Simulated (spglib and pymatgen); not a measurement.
LiGaIr in P6₃/mmc

Space group P6₃/mmc (No. 194); a = b = 4.041 Å, c = 5.445 Å, α = β = 90.00°, γ = 120.00°

```csv
atom,site,symmetry,x,y,z
Li,2d,-6m2,0.6667,0.3333,0.2500
Ga,2c,-6m2,0.3333,0.6667,0.2500
Ir,2a,-3m.,0.0000,0.0000,0.0000
```

**Question.** Generate every atomic position in the conventional cell.

**Answer.** 6 atoms, in fractional coordinates:

```tsv
atom	x	y	z
Li	0.3333	0.6667	0.7500
Li	0.6667	0.3333	0.2500
Ga	0.3333	0.6667	0.2500
Ga	0.6667	0.3333	0.7500
Ir	0.0000	0.0000	0.0000
Ir	0.0000	0.0000	0.5000
```

Structure: Materials Project mp-1207274, relaxed with DFT. Worked out with spglib and pymatgen to 0.01 Å.
